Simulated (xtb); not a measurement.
CH₇FN₂Si₂, SMILES [Si@@H]1(N)[Si@H](F)CN1. All values are semi-empirical tight-binding results from xtb (GFN2-xTB unless named), good for trends rather than for accurate numbers. Geometry: GFN2-xTB. The structure was generated by enumeration; whether it is a known compound was not checked. Other conformers were not sampled.

Optimised geometry:

Bonded distances (Å): N1–Si2 1.722, N1–H7 1.006, N1–H8 1.007, Si2–N3 1.727, Si2–Si5 2.303, Si2–H9 1.466, N3–C4 1.462, N3–H10 1.007, C4–Si5 1.926, C4–H11 1.095, C4–H12 1.095, Si5–F6 1.628, Si5–H13 1.458. Bond angles (°): Si2–N1–H7 121.0, Si2–N1–H8 120.6, H7–N1–H8 110.6, N1–Si2–N3 121.0, N1–Si2–Si5 118.9, N1–Si2–H9 103.2, N3–Si2–Si5 77.0, N3–Si2–H9 113.1, Si5–Si2–H9 123.1, Si2–N3–C4 110.3, Si2–N3–H10 131.9, C4–N3–H10 117.4, N3–C4–Si5 96.6, N3–C4–H11 111.1, N3–C4–H12 111.3, Si5–C4–H11 115.5, Si5–C4–H12 114.9, H11–C4–H12 107.1, Si2–Si5–C4 76.0, Si2–Si5–F6 119.6, Si2–Si5–H13 132.7, C4–Si5–F6 109.5, C4–Si5–H13 114.3, F6–Si5–H13 100.8.

| Property | Result |
|---|---|
| orbital gap | 4.29 eV |
| dipole moment | 2.39 D |
| zero-point energy | 54.8 kcal/mol |
| G − E(el) at 298.15 K (modified RRHO) | 33.8 kcal/mol |
| static polarisability (D4 model) | 83.7 bohr³ |
| solvation energy, GFN2-xTB/ALPB(water) | -2.8 kcal/mol |
| solvation energy, GFN2-xTB/ALPB(dmf) | -5.8 kcal/mol |

Give the atomic charges and the Wiberg bond orders between heavy atoms. (Estimate from the structure and the level; the computed values follow.)

charges (e) N1 -0.41, Si2 0.43, N3 -0.36, C4 -0.10, Si5 0.48, F6 -0.29, H7 0.15, H8 0.16, H9 -0.10, H10 0.12, H11 0.01, H12 -0.01, H13 -0.09. Bond orders N1–Si2 1.13, Si2–N3 1.15, N3–C4 1.04, Si2–Si5 0.76, C4–Si5 0.88, Si5–F6 1.08.
